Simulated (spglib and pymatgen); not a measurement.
An unreduced description of a crystal follows.

```cif
data_Na2Pr2S4
_chemical_formula_sum 'Na2 Pr2 S4'
_space_group_name_H-M_alt 'P 1'
_space_group_IT_number 1
_cell_length_a 5.74527
_cell_length_b 7.22553
_cell_length_c 8.12504
_cell_angle_alpha 124.211
_cell_angle_beta 135.000
_cell_angle_gamma 66.574
loop_
_space_group_symop_operation_xyz
  'x, y, z'
loop_
_atom_site_label
_atom_site_type_symbol
_atom_site_fract_x
_atom_site_fract_y
_atom_site_fract_z
_atom_site_occupancy
Na1 Na 0.89681 0.26521 0.16819 1
Na2 Na 0.39681 0.76521 0.41819 1
Pr1 Pr 0.89681 0.26521 0.66819 1
Pr2 Pr 0.39681 0.76521 0.91819 1
S1 S 0.39681 0.24301 0.15709 1
S2 S 0.89681 0.74301 0.90709 1
S3 S 0.89681 0.78741 0.42929 1
S4 S 0.39681 0.28741 0.67929 1
```

Question: What is the symmetry of this crystal? Give space group, standard cell and sites.

Answer: Tetragonal, point group 4/mmm, Pearson symbol tI16; the primitive cell holds 8 atoms. Sites, in one of the equivalent choices of origin:

Space group I4₁/amd, origin choice 1 (No. 141); a = 5.745 Å, b = 5.745 Å, c = 11.951 Å, α = 90.00°, β = 90.00°, γ = 90.00°

| atom | site | symmetry | x | y | z |
|---|---|---|---|---|---|
| Na | 4b | -4m2 | 0.0000 | 0.0000 | 0.5000 |
| Pr | 4a | -4m2 | 0.0000 | 0.0000 | 0.0000 |
| S | 8e | 2mm. | 0.0000 | 0.0000 | 0.2389 |

Structure: Materials Project mp-675199, relaxed with DFT. (spglib and pymatgen; tolerance 0.01 Å.)
